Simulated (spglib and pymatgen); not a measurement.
## Ba$_{4}$P$_{2}$O in Cmce

Space group Cmce (No. 64); a = 7.227 Å, b = 16.617 Å, c = 7.590 Å, α = 90.00°, β = 90.00°, γ = 90.00°

| atom | site | symmetry | x | y | z |
|---|---|---|---|---|---|
| Ba | 8f | m.. | 0.0000 | 0.3236 | 0.4337 |
| Ba | 8e | .2. | 0.2500 | 0.0199 | 0.2500 |
| P | 8f | m.. | 0.0000 | 0.3652 | 0.0226 |
| O | 4a | 2/m.. | 0.0000 | 0.0000 | 0.0000 |

Q: Generate every atomic position in the conventional cell.

A: 28 atoms, in fractional coordinates:

```csv
atom,x,y,z
Ba,0.0000,0.1764,0.9337
Ba,0.0000,0.3236,0.4337
Ba,0.0000,0.6764,0.5663
Ba,0.0000,0.8236,0.0663
Ba,0.5000,0.1764,0.5663
Ba,0.5000,0.3236,0.0663
Ba,0.5000,0.6764,0.9337
Ba,0.5000,0.8236,0.4337
Ba,0.2500,0.0199,0.2500
Ba,0.2500,0.4801,0.7500
Ba,0.2500,0.5199,0.2500
Ba,0.2500,0.9801,0.7500
Ba,0.7500,0.0199,0.2500
Ba,0.7500,0.4801,0.7500
Ba,0.7500,0.5199,0.2500
Ba,0.7500,0.9801,0.7500
P,0.0000,0.1348,0.5226
P,0.0000,0.3652,0.0226
P,0.0000,0.6348,0.9774
P,0.0000,0.8652,0.4774
P,0.5000,0.1348,0.9774
P,0.5000,0.3652,0.4774
P,0.5000,0.6348,0.5226
P,0.5000,0.8652,0.0226
O,0.0000,0.0000,0.0000
O,0.0000,0.5000,0.5000
O,0.5000,0.0000,0.5000
O,0.5000,0.5000,0.0000
```

Coordinates from mp-28164 of the Materials Project (computed, not measured). Worked out with spglib and pymatgen to 0.01 Å.
